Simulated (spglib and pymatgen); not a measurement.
An unreduced description of a crystal follows.

```cif
data_Al4Nd2Ni2
_chemical_formula_sum 'Al4 Nd2 Ni2'
_space_group_name_H-M_alt 'P 1'
_space_group_IT_number 1
_cell_length_a 9.01923
_cell_length_b 5.82894
_cell_length_c 10.93494
_cell_angle_alpha 20.284
_cell_angle_beta 127.315
_cell_angle_gamma 130.262
loop_
_space_group_symop_operation_xyz
  'x, y, z'
loop_
_atom_site_label
_atom_site_type_symbol
_atom_site_fract_x
_atom_site_fract_y
_atom_site_fract_z
_atom_site_occupancy
Al1 Al 0.87694 0.39160 0.27732 1
Al2 Al 0.99252 0.50718 0.62040 1
Al3 Al 0.37694 0.89160 0.62040 1
Al4 Al 0.49252 0.00718 0.27732 1
Nd1 Nd 0.68473 0.19939 0.00290 1
Nd2 Nd 0.18473 0.69939 0.89482 1
Ni1 Ni 0.68473 0.19939 0.73034 1
Ni2 Ni 0.18473 0.69939 0.16738 1
```

**Question.** Determine the space group and list the independent atoms.

**Answer.** Orthorhombic, point group mmm, Pearson symbol oS16; the primitive cell holds 8 atoms. Sites, in one of the equivalent choices of origin:

Space group Cmcm (No. 63); a = 4.0415 Å, b = 10.9349 Å, c = 6.8826 Å, α = β = γ = 90.00°

```json
[
 {"atom": "Nd", "site": "4c", "symmetry": "m2m", "x": "0.0000", "y": "0.5540", "z": "0.2500"},
 {"atom": "Al", "site": "8f", "symmetry": "m..", "x": "0.0000", "y": "0.1715", "z": "0.5578"},
 {"atom": "Ni", "site": "4c", "symmetry": "m2m", "x": "0.0000", "y": "0.2815", "z": "0.2500"}
]
```

Coordinates from mp-1206051 of the Materials Project (computed, not measured). By spglib and pymatgen, symprec 0.01 Å.
